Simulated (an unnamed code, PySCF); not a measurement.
Gas-phase reaction in SMILES: Br[Si](Br)Br → Br[Si]Br + Br atom (the Br-Si bond at the site shown breaks; other sites are not compared here)
Each molecule is optimised on its own at B3LYP-D3(BJ)/def2-TZVP (unnamed code). Unstable Hartree-Fock reference: Br[Si]Br.
Geometry of the first species:
```
Si
Br 1 2.2351
Br 1 2.2351 2 109.89
Br 1 2.2351 2 109.89 3 121.04
```
Charge 0, spin multiplicity 2.

Quantity: bond dissociation energy (enthalpy at 298 K, with B3LYP-D3(BJ) rigid-rotor harmonic-oscillator terms from PySCF), in eV. Cores are frozen in the correlated levels unless marked. UHF or UKS for open shells. No spin-orbit coupling. Frozen are the shells of the preceding noble gas and the d and f shells that filled before the atom's block. No relativistic terms. Basis-set limits of correlation are two-point, X^-3; Hartree-Fock from the larger set. The bracket is a focal-point correction in the basis named.

```tsv
level	program	bond dissociation energy (eV)	minus last row
HF/def2-SVPD	unnamed code	1.79	-0.59
PBE/def2-TZVPD	unnamed code	2.45	0.07
PBE-D4/def2-TZVPD	unnamed code + dftd4	2.54	0.16
revPBE-D3(BJ)/def2-TZVPD	unnamed code + dftd3	2.44	0.06
PBE0-D4/def2-TZVP	unnamed code + dftd4	2.57	0.19
r2SCANh/def2-TZVPD	unnamed code	2.66	0.28
LC-wPBE/def2-TZVPD	unnamed code	2.51	0.13
B2PLYP-D4/def2-TZVPD	unnamed code + dftd4	2.32	-0.06
RI-MP2/CBS(def2-TZVPPD,def2-QZVPPD)	unnamed code	2.59	0.21
CCSD/STO-3G	unnamed code	2.17	-0.21
CCSD/def2-SVPD	unnamed code	1.96	-0.42
CCSD/def2-QZVPP	unnamed code	2.24	-0.14
CCSD/CBS(def2-TZVPP,def2-QZVPP)	unnamed code	2.30	-0.08
RI-MP2/CBS(def2-TZVPP,def2-QZVPP)+[CCSD(T)-MP2]/def2-QZVPP	unnamed code	2.36	-0.02
CCSD(T)/CBS(def2-TZVPP,def2-QZVPP)	unnamed code	2.38	0.00
```
